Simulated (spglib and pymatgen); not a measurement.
```cif
data_Ga20Ir12
_chemical_formula_sum 'Ga20 Ir12'
_space_group_name_H-M_alt 'P-4n2'
_space_group_IT_number 118
_space_group_name_Hall 'P -4 -2n'
_cell_length_a 5.83271
_cell_length_b 5.83271
_cell_length_c 14.21514
_cell_angle_alpha 90.000
_cell_angle_beta 90.000
_cell_angle_gamma 90.000
loop_
_atom_site_label
_atom_site_type_symbol
_atom_site_symmetry_multiplicity
_atom_site_Wyckoff_symbol
_atom_site_fract_x
_atom_site_fract_y
_atom_site_fract_z
_atom_site_occupancy
Ga1 Ga 8 i 0.22820 0.35031 0.05297 1
Ga2 Ga 8 i 0.15571 0.80852 0.15303 1
Ga3 Ga 4 f 0.33212 0.16788 0.25000 1
Ir1 Ir 4 e 0.00000 0.00000 0.32720 1
Ir2 Ir 4 h 0.50000 0.00000 0.08600 1
Ir3 Ir 2 c 0.00000 0.50000 0.25000 1
Ir4 Ir 2 a 0.00000 0.00000 0.00000 1
```

**Question.** Decompose the zone-centre vibrations into irreducible representations and say which are IR or Raman active.

**Answer.** Point group -42m, 32 atoms in the primitive cell, 96 modes. Γ = 9A1 + 11A2 + 10B1 + 12B2 + 27E. Acoustic: B2 + E. IR active: 11B2 + 26E. Raman active: 9A1 + 10B1 + 11B2 + 26E. Silent: 11A2. (Labels as in phonopy's character tables, standard setting.)

The structure is the DFT-relaxed one (GGA, GGA+U or r2SCAN) of Materials Project entry mp-1212680. Worked out with spglib and pymatgen to 0.01 Å.
